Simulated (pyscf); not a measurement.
Structures and frequencies: ωB97X-D3(BJ)/def2-SVP in PySCF.

**Question.** For the elementary gas-phase step H₂B–NH–GeH₃ + ammonia (NH₃) → H₂N–GeH₃ + H₂B–NH₂ (singlet surface; B–N, H–N broken, H–N, B–N formed), what barrier and reaction energy does ωB97M-D3(BJ)/def2-TZVP give, measured from the separated reactants?

**Answer.** ΔE‡ = 53.1 kJ/mol, ΔE = +0.2 kJ/mol. Zero-point energy shifts the barrier by +3.0 kJ/mol. It is a four-centre exchange, with an imaginary mode of 1484i cm⁻¹. On the reactant side the descent ends in an adduct with a B–N contact, 32.1 kJ/mol under the separated species and 84.3 kJ/mol under the saddle at ωB97X-D3(BJ)/def2-TZVP. On the product side the descent ends in an adduct with a B–N contact, 25.4 kJ/mol under the separated species and 74.4 kJ/mol under the saddle at ωB97X-D3(BJ)/def2-TZVP. What is counted as formed (B–N) is already present as a longer contact in the reactant adduct; forming that adduct is a step of its own. What is counted as broken (B–N) persists as a longer contact in the product adduct; parting that adduct is a step of its own. One saddle was located; it need not be the lowest between these sides. Elements up to Kr have no core potential and no relativistic terms here.
